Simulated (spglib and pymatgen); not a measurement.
Space group Cmmm (No. 65); a = 8.4398 Å, b = 11.9324 Å, c = 4.2195 Å, α = β = γ = 90.00°

```json
[
 {"atom": "Sr", "site": "4f", "symmetry": "..2/m", "x": "0.2500", "y": "0.2500", "z": "0.5000"},
 {"atom": "Sr", "site": "2b", "symmetry": "mmm", "x": "0.0000", "y": "0.5000", "z": "0.0000"},
 {"atom": "Ca", "site": "2a", "symmetry": "mmm", "x": "0.0000", "y": "0.0000", "z": "0.0000"},
 {"atom": "S", "site": "4i", "symmetry": "m2m", "x": "0.0000", "y": "0.2456", "z": "0.0000"},
 {"atom": "S", "site": "4h", "symmetry": "2mm", "x": "0.2588", "y": "0.5000", "z": "0.5000"}
]
```

In the conventional cell, repeated periodically, the S atom at (0.0000, 0.2456, 0.0000) of the first cell is replaced by Sc; no atom relaxes.

Task: Give the symmetry of the changed crystal and its independent sites.

Result: Orthorhombic, point group mm2 (order 4, from 8), Pearson symbol oP16. Sites in one of the equivalent settings:

Space group Pmm2 (No. 25); a = 4.220 Å, b = 8.440 Å, c = 11.932 Å, α = β = γ = 90.00°

```
atom  site  symmetry       x       y       z
----  ----  --------  ------  ------  ------
Sr      2h       m..  0.5000  0.2500  0.2500
Sr      2h       m..  0.5000  0.7500  0.7500
Sr      1b       mm2  0.0000  0.5000  0.0000
Ca      1a       mm2  0.0000  0.0000  0.0000
S       1b       mm2  0.0000  0.5000  0.2544
S       1b       mm2  0.0000  0.5000  0.7456
S       2h       m..  0.5000  0.2412  0.0000
Sr      1a       mm2  0.0000  0.0000  0.5000
Ca      1b       mm2  0.0000  0.5000  0.5000
S       1a       mm2  0.0000  0.0000  0.7544
Sc      1a       mm2  0.0000  0.0000  0.2456
S       2h       m..  0.5000  0.2588  0.5000
```

The structure is the DFT-relaxed one (GGA, GGA+U or r2SCAN) of Materials Project entry mp-1218367. Analysis: spglib and pymatgen, 0.01 Å.
